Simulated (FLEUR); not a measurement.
A self-consistent single point of SiO₂ (P4_2/mnm, 6 atoms in the cell) with FLEUR.

Method: PBEsol, all-electron FLAPW (FLEUR), scalar-relativistic valence in FLEUR.

```xyz
6
Lattice="4.2222 0.0000 0.0000 0.0000 4.2222 0.0000 0.0000 0.0000 2.6970" Properties=species:S:1:pos:R:3 pbc="T T T"
Si     0.0000     0.0000     0.0000
Si     2.1111     2.1111     1.3485
O      1.2920     1.2920     0.0000
O      3.4031     0.8191     1.3485
O      0.8191     3.4031     1.3485
O      2.9302     2.9302     0.0000
```

Reference input (self-consistent single point, DFT, PBE, all-electron FLAPW (FLEUR), scalar-relativistic valence): Kmax = 4.1 1/bohr; GmaxXC = 12.3 1/bohr; xcFunctional = pbe; jspins = 1; l_soc = F; mode = hist; fermiSmearingEnergy = 0.00183747 Htr; mesh (inpgen div1-3) = 5 5 8; inpgen gamma flag = true; Gmax = 12.3 1/bohr; numbands = 0; maxIterBroyd = 25. This run's input differs from it in these lines:

```diff
@@ -18,2 +18,3 @@
 &comp jspins=1 /
+&exco xctyp='PBEs' /
 &kpt div1=5 div2=5 div3=8 gamma=t /
@@ -30,3 +31,3 @@
       <coreElectrons ctail="T" frcor="F" kcrel="0" coretail_lmax="0"/>
-      <xcFunctional name="pbe" relativisticCorrections="F"/>
+      <xcFunctional name="PBEs" relativisticCorrections="F"/>
       <magnetism jspins="1"/>
```

The program printed (abridged):

```
 Iteration:     1   Distance:      26.08777222 me/bohr^3
 Iteration:     2   Distance:      23.18577511 me/bohr^3
 Iteration:     3   Distance:       9.76644716 me/bohr^3
 Iteration:     4   Distance:       3.65173476 me/bohr^3
 Iteration:     5   Distance:       0.80384655 me/bohr^3
   [... 6 lines left out ...]
 Iteration:    12   Distance:       0.00036917 me/bohr^3
 Iteration:    13   Distance:       0.00003495 me/bohr^3
 Iteration:    14   Distance:       0.00002309 me/bohr^3
 Iteration:    15   Distance:       0.00000296 me/bohr^3
 Reset of history
 Run finished successfully
 Stop message:
   Structural relaxation: new displacements generated

[file out, last iteration]
             iter=     16
[...]
          total density-effective poten   -1.3393318581E+03
          total charge density-energy d   -7.4207382250E+01
 Updated energy parameters for spin:           1
[...]
 fermi energy and band-weighting factors:
    0.880558

[...]
FERMIE:
          first approx. to ef    (T=0)  :   0.315445 htr   (energy of the highest occ. eigenvalue)
          number of occ. states  (T=0)  :        480
          first approx. to seigv (T=0)  :   0.112268 htr
          sum of weights of occ. states :  16.000000
          sum of semicore charge        :   0.000000 e
FERHIS:  Fermi-Energy by histogram:
          bandgap                     :   0.183264 htr
   [... lines left out ...]
          charge neutrality (T=0)     :   0.000000    (zero if the highest occ. eigenvalue is "entirely" occupied)
 Direct bandgap for spin            1 :   0.18326434522680052       Htr
 ---->    free energy=                      -879.3193895570 htr
   [... lines left out ...]
      extrapolation for T->0
 ---->    total electron energy=            -879.3193895570 htr
 ***** TOTAL FORCES ON ATOMS *****
 TOTAL FORCE FOR ATOM TYPE=  1  X=  0.000   Y=  0.000   Z=  0.000
                       FX_TOT= 0.000000 FY_TOT= 0.000000 FZ_TOT= 0.000000
 TOTAL FORCE FOR ATOM TYPE=  2  X=  2.442   Y=  2.442   Z=  0.000
                       FX_TOT= 0.003250 FY_TOT= 0.003250 FZ_TOT= 0.000000
```

The run converged in 15 iterations. FLEUR gives forces in its relaxation mode, with a further iteration, so its stop message speaks of a relaxation. Against the reference run the gap on the mesh goes from 5.040 to 4.987 eV.

The starting cell has typed, rounded lattice constants, without a prior relaxation at this level. Its lattice was rescaled by a random factor within 2.5 % of one. Values depend on the basis (sphere radii, cutoffs, local orbitals), which need not be converged.

Cost on one core of a shared machine: roughly 50 s.
